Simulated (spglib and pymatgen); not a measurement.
Space group I4/mmm (No. 139); a = 3.1553 Å, b = 3.1553 Å, c = 8.3025 Å, α = 90.00°, β = 90.00°, γ = 90.00°

```
atom  site  symmetry       x       y       z
----  ----  --------  ------  ------  ------
Al      4e       4mm  0.0000  0.0000  0.3387
Os      2a     4/mmm  0.0000  0.0000  0.0000
```

Task: What layers does a cut along (101) meet, and what is the surface unit cell?

Result: Surface mesh 3.155 Å × 4.713 Å, angle 109.6°, area 14.01 Å². The stacking repeats (up to a lateral shift) every 2.950 Å. Layers (atoms within 0.1 Å grouped), per mesh:

| layer | height (Å) | atoms | gap to next (Å) |
|---|---|---|---|
| 1 | 0.00 | Os | 1.00 |
| 2 | 1.00 | Al | 0.95 |
| 3 | 1.95 | Al | 1.00 |

The structure is the DFT-relaxed one (GGA, GGA+U or r2SCAN) of Materials Project entry mp-7188. (spglib and pymatgen; tolerance 0.01 Å.)
